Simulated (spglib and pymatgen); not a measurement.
Space group Pnma (No. 62); a = 6.9007 Å, b = 4.1545 Å, c = 7.1221 Å, α = 90.00°, β = 90.00°, γ = 90.00°

```tsv
atom	site	symmetry	x	y	z
Tb	4c	.m.	0.0104	0.7500	0.2990
Si	4c	.m.	0.3096	0.2500	0.4112
Ni	4c	.m.	0.1839	0.2500	0.0809
```

How many optical modes are there at Γ, of which symmetry, and which show in IR and Raman spectra?

Point group mmm, 12 atoms in the primitive cell, 36 modes. Γ = 6Ag + 3B1g + 6B2g + 3B3g + 3Au + 6B1u + 3B2u + 6B3u. Acoustic: B1u + B2u + B3u. IR active: 5B1u + 2B2u + 5B3u. Raman active: 6Ag + 3B1g + 6B2g + 3B3g. Silent: 3Au. (Labels as in phonopy's character tables, standard setting.)

Coordinates from mp-1208359 of the Materials Project (computed, not measured). (spglib and pymatgen; tolerance 0.01 Å.)
